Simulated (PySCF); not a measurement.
Gas-phase reaction: 2 GeF2 + 6 O = Ge2O2 + 4 FO

Computed with PySCF and rigid-rotor harmonic-oscillator thermochemistry at 1 bar. † marks an energy on the PBE0/def2-TZVP geometry and frequencies; other levels use their own. MP2 and CCSD(T) freeze the core. 6-31G* has spherical d functions here. Open shells (unrestricted): O (multiplicity 3), FO (multiplicity 2); the rest are closed-shell singlets. Spin-orbit splitting is ignored; it lowers the true energy and changes the entropy of O, FO. Ge: all electrons, no relativistic terms. Ge2O2: computed as isolated molecules; such fragments, hydroxides, amides, oligomers or adducts are transient or little studied in the gas. MP2 isn't extrapolated to the basis-set limit. CCSD(T) isn't extrapolated to the basis-set limit.

```json
[
 {"level": "CCSD(T)/def2-SVP†", "ΔH°(298 K), kJ": "-90"},
 {"level": "CCSD(T)/def2-TZVPP†", "ΔH°(298 K), kJ": "-194"},
 {"level": "HF/6-31G*", "ΔH°(298 K), kJ": "…"},
 {"level": "HF/def2-TZVP†", "ΔH°(298 K), kJ": "…"},
 {"level": "M06-2X/def2-TZVP†", "ΔH°(298 K), kJ": "…"},
 {"level": "MP2/def2-SVP†", "ΔH°(298 K), kJ": "…"},
 {"level": "PBE/def2-SVP", "ΔH°(298 K), kJ": "-616"},
 {"level": "PBE0/def2-QZVP†", "ΔH°(298 K), kJ": "-301"}
]
```

Q: Some entries are withheld; supply them.

A: 
- HF/6-31G*, ΔH°(298 K), kJ: 843
- HF/def2-TZVP†, ΔH°(298 K), kJ: 806
- M06-2X/def2-TZVP†, ΔH°(298 K), kJ: -247
- MP2/def2-SVP†, ΔH°(298 K), kJ: -97
